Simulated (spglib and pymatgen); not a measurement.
Space group P-62m (No. 189); a = 5.5615 Å, b = 5.5615 Å, c = 5.0245 Å, α = 90.00°, β = 90.00°, γ = 120.00°

```csv
atom,site,symmetry,x,y,z
Hf,3f,m2m,0.0000,0.6605,0.0000
Hf,2d,-6..,0.3333,0.6667,0.5000
Sc,1b,-62m,0.0000,0.0000,0.5000
```

Question: Expand the sites to the full conventional cell.

Answer: 6 atoms, in fractional coordinates:

| atom | x | y | z |
|---|---|---|---|
| Hf | 0.0000 | 0.6605 | 0.0000 |
| Hf | 0.3395 | 0.3395 | 0.0000 |
| Hf | 0.6605 | 0.0000 | 0.0000 |
| Hf | 0.3333 | 0.6667 | 0.5000 |
| Hf | 0.6667 | 0.3333 | 0.5000 |
| Sc | 0.0000 | 0.0000 | 0.5000 |

The structure is the DFT-relaxed one (GGA, GGA+U or r2SCAN) of Materials Project entry mp-976128. By spglib and pymatgen, symprec 0.01 Å.
